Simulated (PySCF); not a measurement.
Gas-phase reaction: 4 Ga(CH3)3 → 2 Ga2H6 + 3 C4H8 (cis-2-butene)

Method: PySCF energies plus ideal-gas RRHO corrections (1 bar). † marks an energy on the PBE0/def2-TZVP geometry and frequencies; other levels use their own. MP2 freezes the core. All species are closed-shell singlets. B3LYP is the form with VWN-RPA correlation. Ga: all electrons, no relativistic terms. Ga2H6: computed as isolated molecules; such fragments, hydroxides, amides, oligomers or adducts are transient or little studied in the gas. MP2 isn't extrapolated to the basis-set limit.

```json
[
 {"level": "B3LYP/def2-TZVP†", "ΔH°(298 K), kJ": "363"},
 {"level": "BLYP/def2-TZVP†", "ΔH°(298 K), kJ": "___"},
 {"level": "M06-2X/def2-TZVP†", "ΔH°(298 K), kJ": "___"},
 {"level": "MP2/def2-SVP†", "ΔH°(298 K), kJ": "368"},
 {"level": "MP2/def2-TZVPP†", "ΔH°(298 K), kJ": "465"},
 {"level": "PBE/def2-SVP", "ΔH°(298 K), kJ": "___"},
 {"level": "PBE0/def2-QZVP†", "ΔH°(298 K), kJ": "394"},
 {"level": "r2SCAN/def2-TZVP†", "ΔH°(298 K), kJ": "377"},
 {"level": "LDA/def2-TZVP†", "ΔH°(298 K), kJ": "336"},
 {"level": "ωB97M-V/def2-TZVP†", "ΔH°(298 K), kJ": "394"},
 {"level": "ωB97X-V/def2-TZVP†", "ΔH°(298 K), kJ": "___"}
]
```

### Question
Fill in the missing entries.

### Answer

- BLYP/def2-TZVP†, ΔH°(298 K), kJ: 351
- M06-2X/def2-TZVP†, ΔH°(298 K), kJ: 436
- PBE/def2-SVP, ΔH°(298 K), kJ: 310
- ωB97X-V/def2-TZVP†, ΔH°(298 K), kJ: 393
